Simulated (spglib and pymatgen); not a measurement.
RbTlBr$_{3}$ structure problem

An unreduced description of a crystal follows.

```yaml
crystal:
  lattice:
    - [4.12156, -4.12698, 5.83303]
    - [4.12645, -4.12698, 0.00000]
    - [8.24800, 0.00000, 5.83303]
  atoms:
    - { symbol: Br, position: [0.37985, 0.49062, 0.71556] }
    - { symbol: Br, position: [0.86564, 0.50129, 0.72848] }
    - { symbol: Br, position: [0.36918, 0.00483, 0.22494] }
    - { symbol: Rb, position: [0.85366, 0.01681, 0.22689] }
    - { symbol: Tl, position: [0.86768, 0.00279, 0.72899] }
```

What is the symmetry of this crystal? Give space group, standard cell and sites.

Monoclinic, point group m, Pearson symbol mS10; the primitive cell holds 5 atoms. Sites, in one of the equivalent choices of origin:

Space group Cm (No. 8); a = 8.2529 Å, b = 8.2540 Å, c = 5.8330 Å, α = 90.00°, β = 90.05°, γ = 90.00°

| atom | site | symmetry | x | y | z |
|---|---|---|---|---|---|
| Rb | 2a | m | 0.0026 | 0.0000 | 0.0011 |
| Tl | 2a | m | 0.0047 | 0.5000 | 0.5172 |
| Br | 4b | 1 | 0.2525 | 0.2518 | 0.5147 |
| Br | 2a | m | 0.4913 | 0.0000 | 0.0160 |

Structure: Materials Project mp-998391, relaxed with DFT. By spglib and pymatgen, symprec 0.01 Å.
